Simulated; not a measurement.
# AlTlH4: complex band structure, part 2 of 2

Wanted: the relaxed cell of AlTlH4, its band edges and its decay constants. It is built by putting Al for B, Tl for K in the KBH4 structure of space group F-43m, with the volume rescaled by atomic radii. The parent structure comes from the Materials Project.

PBEsol DFT, plane waves, PAW files (the session's first sound run).

So far, gap on path (eV): step 3 (the bulk crystal and its band edges, PBEsol) 3.22; step 6 (LDA) 3.10.

The structure was built from a prototype and need not be the compound's stable phase.

**7. Complex bands at another level (continued)**

K parallel (0, 0); values up to 1.5 1/Å, a degenerate pair printed once or twice; energies at which all values exceed this have no row. Im kz of the slowest decaying states against energy, zero at the highest filled level on the SCF mesh:

| energy (eV) | decay 1 (Å⁻¹) | decay 2 (Å⁻¹) | decay 3 (Å⁻¹) | decay 4 (Å⁻¹) |
| --- | --- | --- | --- | --- |
| -1.00 | 0.0905 | 1.05 | 1.06 | - |
| -0.80 | 0.112 | 1.03 | 1.03 | - |
| -0.60 | 0.104 | 1.00 | 1.00 | - |
| -0.40 | 0.100 | 0.972 | 0.983 | - |
| -0.20 | 0.118 | 0.270 | 0.940 | 0.960 |
| 0.00 | 0.172 | 0.354 | 0.907 | 0.935 |
| 0.20 | 0.206 | 0.413 | 0.874 | 0.910 |
| 0.40 | 0.231 | 0.460 | 0.839 | 0.882 |
| 0.60 | 0.251 | 0.498 | 0.804 | 0.853 |
| 0.80 | 0.266 | 0.533 | 0.768 | 0.820 |
| 1.00 | 0.278 | 0.567 | 0.730 | 0.782 |
| 1.20 | 0.287 | 0.607 | 0.691 | 0.733 |
| 1.40 | 0.294 | 0.651 | 0.663 | - |
| 1.70 | 0.301 | 0.587 | 0.650 | - |
| 1.90 | 0.302 | 0.541 | 0.638 | - |
| 2.10 | 0.302 | 0.493 | 0.625 | - |
| 2.30 | 0.300 | 0.440 | 0.610 | - |
| 2.50 | 0.296 | 0.381 | 0.594 | - |
| 2.70 | 0.290 | 0.314 | 0.575 | 1.47 |
| 2.90 | 0.231 | 0.281 | 0.554 | 1.43 |
| 3.10 | 0.0923 | 0.270 | 0.531 | 1.39 |
| 3.30 | 0.256 | 0.504 | 1.35 | 1.41 |
| 3.50 | 0.238 | 0.474 | 1.31 | 1.37 |
| 3.70 | 0.216 | 0.439 | 1.27 | 1.34 |
| 3.90 | 0.187 | 0.396 | 1.24 | 1.30 |
| 4.10 | 0.144 | 0.340 | 1.21 | 1.27 |

K parallel (-0.5, -0.5); values up to 1.5 1/Å, a degenerate pair printed once or twice; energies at which all values exceed this have no row. Im kz of the slowest decaying states against energy, zero at the highest filled level on the SCF mesh:

| energy (eV) | decay 1 (Å⁻¹) | decay 2 (Å⁻¹) | decay 3 (Å⁻¹) | decay 4 (Å⁻¹) |
| --- | --- | --- | --- | --- |
| -1.0000 | 0.235 | 1.18 | - | - |
| -0.8000 | 0.299 | 1.17 | - | - |
| -0.5000 | 0.353 | 1.15 | - | - |
| -0.3000 | 0.376 | 1.13 | - | - |
| 0.0000 | 0.399 | 1.11 | - | - |
| 0.2000 | 0.100 | 0.408 | 1.09 | - |
| 0.5000 | 0.160 | 0.415 | 1.07 | - |
| 0.7000 | 0.184 | 0.416 | 1.05 | - |
| 1.0000 | 0.210 | 0.412 | 1.03 | - |
| 1.2000 | 0.223 | 0.406 | 1.01 | - |
| 1.5000 | 0.236 | 0.392 | 0.979 | - |
| 1.7000 | 0.241 | 0.380 | 0.960 | - |
| 2.0000 | 0.245 | 0.354 | 0.929 | - |
| 2.2000 | 0.245 | 0.332 | 0.908 | - |
| 2.5000 | 0.242 | 0.289 | 0.875 | - |
| 2.7000 | 0.237 | 0.249 | 0.852 | - |
| 3.0000 | 0.150 | 0.226 | 0.815 | 1.48 |
| 3.2000 | 0.215 | 0.789 | 1.46 | 1.49 |
| 3.5000 | 0.193 | 0.748 | 1.44 | 1.47 |
| 3.7000 | 0.0939 | 0.172 | 0.719 | 1.42 |
| 4.0000 | 0.127 | 0.199 | 0.671 | 1.39 |

At the listed wavevectors the last open channel is at +0.00 eV and the next at +3.20 eV on the grid. At +1.60 eV, the grid energy nearest the filling level (the middle of the gap on the SCF mesh), the slowest state at the listed wavevectors decays with κ = 0.238 Å⁻¹, its amplitude falling by e over 4.2 Å; the first such run, plane (001), gave 0.244 Å⁻¹ over as many of its listed wavevectors.

**8. A check of the settings**

This step: PBEsol DFT, plane waves, PAW files; complex bands by layer matching along the plane's normal; changed: output.transmission.e_range = [-0.1, 0.1], output.transmission.de = 0.05.

This run repeats an earlier one, its twin (the complex run, plane (001)), with two settings changed (output.transmission.e_range, output.transmission.de; files written aside). It is meant to test what the energy window and step decide. Where the input is shown as a difference, that is against the step before, not the twin.

File input.yaml:

```yaml
crystal:
  lattice:
    - [5.017416232, 0.0, 0.0]
    - [0.0, 5.017416232, 0.0]
    - [2.508708116, 2.508708116, 3.547849042]
  atoms:
    - { symbol: Tl, position: [0.0, 0.0, 0.0] }
    - { symbol: Al, position: [0.5, 0.5, 0.0] }
    - { symbol: H, position: [0.6336208026, 0.9008624077, 0.7327583948] }
    - { symbol: H, position: [0.0991375923, 0.3663791974, 0.2672416051] }
    - { symbol: H, position: [0.6336208026, 0.3663791974, 0.7327583948] }
    - { symbol: H, position: [0.6336208026, 0.3663791974, 0.2672416051] }
kpoints:
  mp_grid: { grid: [6, 6, 6] }
scf:
  occupations: { method: fixed }
hamiltonian:
  xc: pbesol
output:
  eigenvalues: true
  transmission:
    leads: [[0, 0]]
    kpoints: [[0.0, 0.0], [-0.5, -0.5], [-0.25, -0.25]]
    e_range: [-0.1, 0.1]
    de: 0.05
```

Command:

```sh
$ dft run input.yaml --threads 2 --pin off --max-ram 4096MiB --backend cpu --events-out ev --progress --plain --runs-dir out
```

Elapsed: 7.7 s, on 2 threads of Arm Neoverse V2, shared host; peak memory 0.45 GiB; 14 s of CPU time.

Numbers from this step:

| Property | Result |
| --- | --- |
| free energy | -11881.6667 eV |
| Fermi energy | 1.587 eV |
| gap on the k-mesh | 3.253 eV |
| level to which the leads are filled | 1.626 eV from the Fermi level |

K parallel (0, 0); values up to 1.5 1/Å, a degenerate pair printed once or twice; energies at which all values exceed this have no row. The Im kz of the slowest decaying states by energy, zero at the highest filled level on the SCF mesh:

| energy (eV) | decay 1 (Å⁻¹) | decay 2 (Å⁻¹) | decay 3 (Å⁻¹) | decay 4 (Å⁻¹) |
| --- | --- | --- | --- | --- |
| -0.1000 | 0.147 | 0.331 | 0.939 | 0.952 |
| -0.0500 | 0.160 | 0.350 | 0.931 | 0.946 |
| 0.0000 | 0.171 | 0.368 | 0.923 | 0.940 |
| 0.0500 | 0.181 | 0.384 | 0.914 | 0.934 |
| 0.1000 | 0.190 | 0.399 | 0.906 | 0.927 |

K parallel (-0.5, -0.5); values up to 1.5 1/Å, a degenerate pair printed once or twice; energies at which all values exceed this have no row. Im kz of the slowest decaying states against energy, zero at the highest filled level on the SCF mesh:

| energy (eV) | decay 1 (Å⁻¹) | decay 2 (Å⁻¹) | decay 3 (Å⁻¹) |
| --- | --- | --- | --- |
| -0.1000 | 0.403 | 1.12 | - |
| -0.0500 | 0.406 | 1.12 | - |
| 0.0000 | 0.409 | 1.11 | - |
| 0.0500 | 0.0332 | 0.412 | 1.11 |
| 0.1000 | 0.0659 | 0.415 | 1.11 |

K parallel (-0.5, -0.5). Re kz of states that move upwards against energy, zero at the highest filled level on the SCF mesh:

| energy (eV) | channel 1 (Å⁻¹) | channel 2 (Å⁻¹) |
| --- | --- | --- |
| -0.1000 | -0.539 | 0.346 |
| -0.0500 | -0.519 | 0.367 |
| 0.0000 | -0.490 | 0.395 |
| 0.0500 | - | - |
| 0.1000 | - | - |

K parallel (-0.25, -0.25); values up to 1.5 1/Å, a degenerate pair printed once or twice; energies at which all values exceed this have no row. Table of Im kz of the slowest decaying states by energy, zero at the highest filled level on the SCF mesh:

| energy (eV) | decay 1 (Å⁻¹) | decay 2 (Å⁻¹) | decay 3 (Å⁻¹) | decay 4 (Å⁻¹) |
| --- | --- | --- | --- | --- |
| -0.1000 | 0.118 | 0.537 | 0.681 | 1.02 |
| -0.0500 | 0.0431 | 0.538 | 0.662 | 1.01 |
| 0.0000 | 0.0765 | 0.539 | 0.641 | 1.01 |
| 0.0500 | 0.106 | 0.134 | 0.541 | 0.617 |
| 0.1000 | 0.125 | 0.270 | 0.542 | 0.585 |

K parallel (-0.25, -0.25). Re kz of states that move upwards, channel 1 against energy, zero at the highest filled level on the SCF mesh:

| energy (eV) | Re kz of states that move upwards, channel 1 (Å⁻¹) |
| --- | --- |
| -0.1000 | 0.315 |
| -0.0500 | 0.363 |
| 0.0000 | 0.688 |
| 0.0500 | - |
| 0.1000 | - |

**9. Results**

| Property | Result |
| --- | --- |
| band gap | 3.22 eV |
| least decay constant at mid-gap, normal to (001) | 0.244 Å⁻¹ |
| least decay constant on a mesh, normal to (001) | 0.244 Å⁻¹ |
| least decay constant, LDA | 0.238 Å⁻¹ |

With PBEsol, the slowest decay at the wavevectors tried is κ = 0.244 Å⁻¹, normal to (001). Through such a film the transmission near mid-gap falls as exp(−2κd), a factor of ten every 4.7 Å. A free electron under a barrier of half the gap would need a mass of 0.14 mₑ to decay at this rate. The slowest decay isn't at the zone centre. With LDA the gap goes from 3.22 to 3.10 eV and the decay constant, over the first 2 listed wavevectors, from 0.244 to 0.238 Å⁻¹. The compound is made up by substitution; its stability against other phases and against distortions of the cell's symmetry was not tested. A semilocal functional narrows gaps, while spin-orbit coupling, left out here, narrows them in compounds of heavy elements, so the error in κ can go either way.

[Logs are printed without paths, hosts, clocks, repeated set-up lines and the standing remarks that a program may print on its own settings, such as how far it seeks lower states.]

[Hosts, paths, dates, database ids (printed as entryN), source tags and the programs' standing remarks are cut or masked in the printed files.]

[New means built here by substitution; the compound itself may be known and measured.]
